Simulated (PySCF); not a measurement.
Gas-phase reaction: Ga₂O + Br₂ → 2 GaBr + O

Energies from PySCF, thermal terms from the rigid-rotor harmonic-oscillator model, ideal gas at 1 bar. † marks an energy on the PBE0/def2-TZVP geometry and frequencies; other levels use their own. MP2 and CCSD(T) freeze the core. 6-31G* has spherical d functions here. Open shells (unrestricted): O (multiplicity 3); the rest are closed-shell singlets. Spin-orbit splitting is ignored; it lowers the true energy and changes the entropy of O. B3LYP is the form with VWN-RPA correlation. Br, Ga: all electrons, no relativistic terms. MP2 isn't extrapolated to the basis-set limit. CCSD(T) isn't extrapolated to the basis-set limit.

| level | ΔH°(298 K), kJ |
|---|---|
| B3LYP/def2-TZVP† | 250 |
| CCSD(T)/def2-TZVPP† | 246 |
| HF/6-31G* | [?] |
| MP2/def2-TZVPP† | [?] |
| PBE/def2-TZVP† | 291 |
| PBE0/def2-SVP† | [?] |
| r2SCAN/def2-TZVP† | 258 |

Complete the blanks.


- HF/6-31G*, ΔH°(298 K), kJ: -27
- MP2/def2-TZVPP†, ΔH°(298 K), kJ: 284
- PBE0/def2-SVP†, ΔH°(298 K), kJ: 236
